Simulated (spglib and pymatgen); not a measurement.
Space group Pnma (No. 62); a = 10.711 Å, b = 7.186 Å, c = 6.541 Å, α = β = γ = 90.00°

```json
[
 {"atom": "K", "site": "8d", "symmetry": "1", "x": "0.1714", "y": "0.0030", "z": "0.5348"},
 {"atom": "Ho", "site": "4c", "symmetry": ".m.", "x": "0.0026", "y": "0.2500", "z": "0.0651"},
 {"atom": "F", "site": "4c", "symmetry": ".m.", "x": "0.3072", "y": "0.2500", "z": "0.3382"},
 {"atom": "F", "site": "4c", "symmetry": ".m.", "x": "0.1663", "y": "0.2500", "z": "0.8687"},
 {"atom": "F", "site": "4c", "symmetry": ".m.", "x": "0.0126", "y": "0.2500", "z": "0.3961"},
 {"atom": "F", "site": "8d", "symmetry": "1", "x": "0.0766", "y": "0.5350", "z": "0.1474"}
]
```

The cell is strained by +3 % along [111]; perpendicular directions and fractional coordinates are kept.

Task: What space group results, and how do the sites split?

Result: Triclinic, point group -1 (order 2, from 8), Pearson symbol aP32. Geometry alone; nothing is said of energy. Sites in one of the equivalent settings:

Space group P-1 (No. 2); a = 6.581 Å, b = 7.239 Å, c = 10.889 Å, α = 88.75°, β = 88.86°, γ = 89.23°

```json
[
 {"atom": "K", "site": "2i", "symmetry": "1", "x": "0.5348", "y": "0.4970", "z": "0.1714"},
 {"atom": "K", "site": "2i", "symmetry": "1", "x": "0.0348", "y": "0.5030", "z": "0.3286"},
 {"atom": "K", "site": "2i", "symmetry": "1", "x": "0.0348", "y": "0.9970", "z": "0.3286"},
 {"atom": "K", "site": "2i", "symmetry": "1", "x": "0.5348", "y": "0.0030", "z": "0.1714"},
 {"atom": "Ho", "site": "2i", "symmetry": "1", "x": "0.4349", "y": "0.2500", "z": "0.5026"},
 {"atom": "Ho", "site": "2i", "symmetry": "1", "x": "0.0651", "y": "0.2500", "z": "0.0026"},
 {"atom": "F", "site": "2i", "symmetry": "1", "x": "0.1618", "y": "0.2500", "z": "0.8072"},
 {"atom": "F", "site": "2i", "symmetry": "1", "x": "0.3382", "y": "0.2500", "z": "0.3072"},
 {"atom": "F", "site": "2i", "symmetry": "1", "x": "0.3687", "y": "0.7500", "z": "0.3337"},
 {"atom": "F", "site": "2i", "symmetry": "1", "x": "0.8687", "y": "0.2500", "z": "0.1663"},
 {"atom": "F", "site": "2i", "symmetry": "1", "x": "0.1039", "y": "0.2500", "z": "0.5126"},
 {"atom": "F", "site": "2i", "symmetry": "1", "x": "0.3961", "y": "0.2500", "z": "0.0126"},
 {"atom": "F", "site": "2i", "symmetry": "1", "x": "0.6474", "y": "0.0350", "z": "0.4234"},
 {"atom": "F", "site": "2i", "symmetry": "1", "x": "0.1474", "y": "0.9650", "z": "0.0766"},
 {"atom": "F", "site": "2i", "symmetry": "1", "x": "0.1474", "y": "0.5350", "z": "0.0766"},
 {"atom": "F", "site": "2i", "symmetry": "1", "x": "0.3526", "y": "0.5350", "z": "0.5766"}
]
```

The structure is the DFT-relaxed one (GGA, GGA+U or r2SCAN) of Materials Project entry mp-1212022. Analysis: spglib and pymatgen, 0.01 Å.
